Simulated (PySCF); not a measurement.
Gas-phase reaction: 3 H₂BNH₂ + 2 F → 2 BH₂F + HBNH + 2 NH₃

Method: PySCF energies (xtb for GFN2) plus ideal-gas RRHO corrections (1 bar). † marks an energy on the PBE0/def2-TZVP geometry and frequencies; other levels use their own. CCSD(T) freezes the core. Open shells (unrestricted): F (multiplicity 2, electronic degeneracy 6); the rest are closed-shell singlets. GFN2 has no spin-polarisation term. Spin-orbit splitting is ignored; it lowers the true energy and changes the entropy of F. H₂BNH₂, BH₂F, HBNH: computed as isolated molecules; such fragments, hydroxides, amides, oligomers or adducts are transient or little studied in the gas. CCSD(T) isn't extrapolated to the basis-set limit; its ΔH°(298 K) is -497.6 kJ in def2-SVP and -544.3 kJ in def2-TZVPP. The harmonic model lacks anharmonicity and excited electronic states, which grow with temperature; levels with a mode under 35 cm⁻¹ are left out.

ΔH° and ΔS° at 298 K: BLYP/def2-TZVP† -581 kJ, 34 J/K; CCSD(T)/def2-SVP† -498 kJ, 34 J/K; CCSD(T)/def2-TZVPP† -544 kJ, 34 J/K; GFN2-xTB -513 kJ, 35 J/K; PBE0/def2-TZVP -516 kJ, 34 J/K.

With the heat capacities included, give log10 K (1 bar) at 600, 800, 1400, 2000, 2500 K from BLYP/def2-TZVP†, CCSD(T)/def2-SVP†, CCSD(T)/def2-TZVPP†, GFN2-xTB, PBE0/def2-TZVP.


```json
[
 {"T (K)": "600", "BLYP/def2-TZVP†": "52.4", "CCSD(T)/def2-SVP†": "45.1", "CCSD(T)/def2-TZVPP†": "49.2", "GFN2-xTB": "46.4", "PBE0/def2-TZVP": "46.7"},
 {"T (K)": "800", "BLYP/def2-TZVP†": "39.7", "CCSD(T)/def2-SVP†": "34.2", "CCSD(T)/def2-TZVPP†": "37.3", "GFN2-xTB": "35.2", "PBE0/def2-TZVP": "35.4"},
 {"T (K)": "1400", "BLYP/def2-TZVP†": "23.2", "CCSD(T)/def2-SVP†": "20.0", "CCSD(T)/def2-TZVPP†": "21.8", "GFN2-xTB": "20.6", "PBE0/def2-TZVP": "20.7"},
 {"T (K)": "2000", "BLYP/def2-TZVP†": "16.4", "CCSD(T)/def2-SVP†": "14.2", "CCSD(T)/def2-TZVPP†": "15.4", "GFN2-xTB": "14.6", "PBE0/def2-TZVP": "14.7"},
 {"T (K)": "2500", "BLYP/def2-TZVP†": "13.2", "CCSD(T)/def2-SVP†": "11.4", "CCSD(T)/def2-TZVPP†": "12.4", "GFN2-xTB": "11.7", "PBE0/def2-TZVP": "11.8"}
]
```
